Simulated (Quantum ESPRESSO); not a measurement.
Quantum ESPRESSO run on ZnF2 (Cmm2, 6 atoms in the cell): self-consistent single point.

Computed with PBE, GBRV 1.5 ultrasoft (PBE) pseudopotentials (plane waves; Quantum ESPRESSO 7.5).

```xyz
6
Lattice="3.3068 3.3068 0.0000 -3.3068 3.3068 0.0000 0.0000 0.0000 3.1143" Properties=species:S:1:pos:R:3 pbc="T T T"
Zn     0.0000     0.0000     0.0500
Zn     0.0000     3.3068     1.5572
F      0.0000     2.0039     0.0000
F      2.0039     3.3068     1.5572
F     -2.0039     3.3068     1.5572
F      0.0000     4.6097     0.0000
```

Reference input (self-consistent single point, DFT, PBE, plane waves, GBRV 1.5 ultrasoft (PBE) pseudopotentials): ecutwfc = 50 Ry; ecutrho = 250 Ry; occupations = smearing; smearing = fd; degauss = 0.000734986 Ry; potentials = {Zn: zn_pbe_v1.uspp.F.UPF, F: f_pbe_v1.4.uspp.F.UPF}; K_POINTS = automatic 3 3 4 0 0 0; conv_thr = 1e-09 Ry; mixing_beta = 0.4. This run's input differs from it in these lines:

```diff
@@ -20,2 +20,3 @@
  degauss = 0.000734986,
+ nbnd = 34,
 /
```

The program printed (abridged):

```
     Self-consistent Calculation

     iteration #  1     ecut=    50.00 Ry     beta= 0.40

 %%%%%%%%%%%%%%%%%%%%%%%%%%%%%%%%%%%%%%%%%%%%%%%%%%%%%%%%%%%%%%%%%%%%%%%%%%%%%%
     Error in routine efermig (1):
     internal error, cannot bracket Ef
 %%%%%%%%%%%%%%%%%%%%%%%%%%%%%%%%%%%%%%%%%%%%%%%%%%%%%%%%%%%%%%%%%%%%%%%%%%%%%%

     stopping ...
```

The program stopped with an error at about iteration 1. 

The starting cell has typed, rounded lattice constants, without a prior relaxation at this level. Its lattice was rescaled by up to half a per cent. One atom was moved a little off its site on purpose.
